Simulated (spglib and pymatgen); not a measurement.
## ZnP2H4O4 in Pmma

```cif
data_H8O8P4Zn2
_chemical_formula_sum 'Zn2 H8 P4 O8'
_space_group_name_H-M_alt 'Pmma'
_space_group_IT_number 51
_space_group_name_Hall '-P 2a 2a'
_cell_length_a 6.55753
_cell_length_b 5.47741
_cell_length_c 7.50652
_cell_angle_alpha 90.000
_cell_angle_beta 90.000
_cell_angle_gamma 90.000
loop_
_atom_site_label
_atom_site_type_symbol
_atom_site_symmetry_multiplicity
_atom_site_Wyckoff_symbol
_atom_site_fract_x
_atom_site_fract_y
_atom_site_fract_z
_atom_site_occupancy
Zn1 Zn 2 b 0.00000 0.50000 0.00000 1
H1 H 4 i 0.07722 0.00000 0.25408 1
H2 H 4 k 0.25000 0.29830 0.50940 1
P1 P 2 e 0.25000 0.00000 0.14174 1
P2 P 2 f 0.25000 0.50000 0.62777 1
O1 O 4 k 0.25000 0.23766 0.03354 1
O2 O 4 j 0.05040 0.50000 0.73280 1
```

Question: Do the factor-group analysis of the Γ-point phonons.

Answer: Point group mmm, 22 atoms in the primitive cell, 66 modes. Γ = 10Ag + 4B1g + 8B2g + 8B3g + 5Au + 12B1u + 9B2u + 10B3u. Acoustic: B1u + B2u + B3u. IR active: 11B1u + 8B2u + 9B3u. Raman active: 10Ag + 4B1g + 8B2g + 8B3g. Silent: 5Au. (Labels as in phonopy's character tables, standard setting.)

Structure: Materials Project mp-697451, relaxed with DFT. (spglib and pymatgen; tolerance 0.01 Å.)
